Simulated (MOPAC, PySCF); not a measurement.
[Sc(F)2(NH2)], neutral singlet in the gas phase. 

Cartesian coordinates (Å):
```xyz
6

Sc    -0.0234     0.0734    -0.1413
F     -1.7162     0.5367     0.4152
F      0.5544    -1.6676    -0.2992
N      1.2179     1.5189    -0.6402
H      2.1812     1.4081    -0.9846
H      1.0204     2.5285    -0.6185
```
Charge 0, multiplicity 1.

All levels are single points at this geometry (BP86-D3(BJ)/def2-SVP); Pople sets use spherical d functions. Orbital energies aren't observables, and empty levels follow the basis.

TPSSh-D3(BJ)/def2-TZVP in PySCF gives HOMO (eV) = -6.75.

### Question
Estimate the HOMO (eV) from each of these levels: B3LYP/3-21G in PySCF; B3LYP/6-311+G** (LANL2DZ on Sc) in PySCF; M06-2X/6-31G* (LANL2DZ on Sc) in PySCF; PBE/6-31G* (LANL2DZ on Sc) in PySCF; PM6 in MOPAC.

### Answer

```csv
level,HOMO (eV)
B3LYP/3-21G in PySCF,-6.35
B3LYP/6-311+G** (LANL2DZ on Sc) in PySCF,-7.55
M06-2X/6-31G* (LANL2DZ on Sc) in PySCF,-8.82
PBE/6-31G* (LANL2DZ on Sc) in PySCF,-6.02
PM6 in MOPAC,-8.93
```
